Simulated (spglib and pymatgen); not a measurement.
Space group P4/mmm (No. 123); a = b = 4.140 Å, c = 8.284 Å, α = β = γ = 90.00°

| atom | site | symmetry | x | y | z |
|---|---|---|---|---|---|
| La | 1b | 4/mmm | 0.0000 | 0.0000 | 0.5000 |
| Ce | 1a | 4/mmm | 0.0000 | 0.0000 | 0.0000 |
| B | 8t | .m. | 0.1996 | 0.5000 | 0.2491 |
| B | 2h | 4mm | 0.5000 | 0.5000 | 0.3996 |
| B | 2h | 4mm | 0.5000 | 0.5000 | 0.0995 |

Which reflections appear in the electron diffraction pattern down [110]?

one of each Friedel pair, out to 0.97 1/Å (kinematic intensities, thin crystal, no double diffraction; above 0.5 % of the strongest):

| hkl | g (1/Å) | d (Å) | I (%) |
|---|---|---|---|
| 002 | 0.241 | 4.142 | 15 |
| 1 -1 0 | 0.342 | 2.927 | 100 |
| 1 -1 2 | 0.418 | 2.391 | 98 |
| 1 -1 -2 | 0.418 | 2.391 | 98 |
| 004 | 0.483 | 2.071 | 84 |
| 1 -1 4 | 0.591 | 1.691 | 7.0 |
| 1 -1 -4 | 0.591 | 1.691 | 7.0 |
| 2 -2 0 | 0.683 | 1.464 | 13 |
| 2 -2 2 | 0.725 | 1.380 | 43 |
| 2 -2 -2 | 0.725 | 1.380 | 43 |
| 1 -1 6 | 0.801 | 1.249 | 12 |
| 1 -1 -6 | 0.801 | 1.249 | 12 |
| 2 -2 4 | 0.837 | 1.195 | 1.2 |
| 2 -2 -4 | 0.837 | 1.195 | 1.2 |
| 008 | 0.966 | 1.035 | 21 |

The structure is the DFT-relaxed one (GGA, GGA+U or r2SCAN) of Materials Project entry mp-1222912. (spglib and pymatgen; tolerance 0.01 Å.)
